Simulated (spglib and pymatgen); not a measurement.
# NdNiSnH structure problem

```
NdNiSnH
1.0
    7.24421     0.00000     0.00000
    0.00000     4.38505     0.00000
    0.00000     0.00000     8.46944
Nd Ni Sn H
4 4 4 4
Direct
  0.01304   0.75000   0.31110
  0.98696   0.25000   0.68890
  0.48696   0.25000   0.81110
  0.51304   0.75000   0.18890
  0.77927   0.75000   0.90065
  0.22073   0.25000   0.09935
  0.72073   0.25000   0.40065
  0.27927   0.75000   0.59935
  0.65826   0.75000   0.56916
  0.34174   0.25000   0.43084
  0.84174   0.25000   0.06916
  0.15826   0.75000   0.93084
  0.44102   0.25000   0.08052
  0.55898   0.75000   0.91948
  0.05898   0.75000   0.58052
  0.94102   0.25000   0.41948
```

**Question.** Give the reciprocal lattice vectors (with 2π) and the volume of the Brillouin zone.

**Answer.** rows in 1/Å:
```
0.8673  0.0000  0.0000
0.0000  1.4329  0.0000
0.0000  0.0000  0.7419
```

Zone volume 0.9220 Å⁻³.

**Question.** Reduce the Γ-centred 3×5×3 Monkhorst–Pack mesh by symmetry and time reversal: how many points are left?

**Answer.** 12 of 45.

Structure: Materials Project mp-510580, relaxed with DFT. Worked out with spglib and pymatgen to 0.01 Å.
